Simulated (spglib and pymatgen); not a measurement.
Space group Pbam (No. 55); a = 5.983 Å, b = 11.567 Å, c = 3.511 Å, α = β = γ = 90.00°

```tsv
atom	site	symmetry	x	y	z
Sm	4g	..m	0.1240	0.1507	0.0000
Cr	4g	..m	0.1191	0.4223	0.0000
B	4h	..m	0.2766	0.3178	0.5000
B	4h	..m	0.3598	0.4672	0.5000
B	4h	..m	0.3880	0.0460	0.5000
B	4h	..m	0.4756	0.1896	0.5000
```

### Question
List all atoms of the conventional cell.

### Answer
24 atoms, in fractional coordinates:

| atom | x | y | z |
|---|---|---|---|
| Sm | 0.1240 | 0.1507 | 0.0000 |
| Sm | 0.3760 | 0.6507 | 0.0000 |
| Sm | 0.6240 | 0.3493 | 0.0000 |
| Sm | 0.8760 | 0.8493 | 0.0000 |
| Cr | 0.1191 | 0.4223 | 0.0000 |
| Cr | 0.3809 | 0.9223 | 0.0000 |
| Cr | 0.6191 | 0.0777 | 0.0000 |
| Cr | 0.8809 | 0.5777 | 0.0000 |
| B | 0.2234 | 0.8178 | 0.5000 |
| B | 0.2766 | 0.3178 | 0.5000 |
| B | 0.7234 | 0.6822 | 0.5000 |
| B | 0.7766 | 0.1822 | 0.5000 |
| B | 0.1402 | 0.9672 | 0.5000 |
| B | 0.3598 | 0.4672 | 0.5000 |
| B | 0.6402 | 0.5328 | 0.5000 |
| B | 0.8598 | 0.0328 | 0.5000 |
| B | 0.1120 | 0.5460 | 0.5000 |
| B | 0.3880 | 0.0460 | 0.5000 |
| B | 0.6120 | 0.9540 | 0.5000 |
| B | 0.8880 | 0.4540 | 0.5000 |
| B | 0.0244 | 0.6896 | 0.5000 |
| B | 0.4756 | 0.1896 | 0.5000 |
| B | 0.5244 | 0.8104 | 0.5000 |
| B | 0.9756 | 0.3104 | 0.5000 |

Coordinates from mp-1191882 of the Materials Project (computed, not measured). (spglib and pymatgen; tolerance 0.01 Å.)
